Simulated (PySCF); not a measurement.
Precursor series Zr Cl-OH. Isolated molecules, 0 K electronic values unless said otherwise. One relaxed conformer stands for each flexible species; it need not be the lowest.

Computed with PBE-D3(BJ)/def2-TZVP // PBE-D3(BJ)/def2-SVP in PySCF. 

```
species                   HOMO–LUMO gap (eV)  mean distance from the central atom to its bonded neighbours (Å)  charge on the central atom (Mulliken) (e)
------------------------  ------------------  ----------------------------------------------------------------  -----------------------------------------
0 of 4 Cl replaced by OH                4.79                                                             2.334                                       1.20
1 of 4 Cl replaced by OH                5.06                                                             2.238                                       1.33
2 of 4 Cl replaced by OH                5.35                                                             2.141                                       1.43
3 of 4 Cl replaced by OH          (withheld)                                                             2.041                                 (withheld)
4 of 4 Cl replaced by OH          (withheld)                                                             1.939                                       1.62
```

Question: Some entries are withheld; supply them.

Answer: 
- 3 of 4 Cl replaced by OH, HOMO–LUMO gap (eV): 5.99
- 3 of 4 Cl replaced by OH, charge on the central atom (Mulliken) (e): 1.53
- 4 of 4 Cl replaced by OH, HOMO–LUMO gap (eV): 6.13
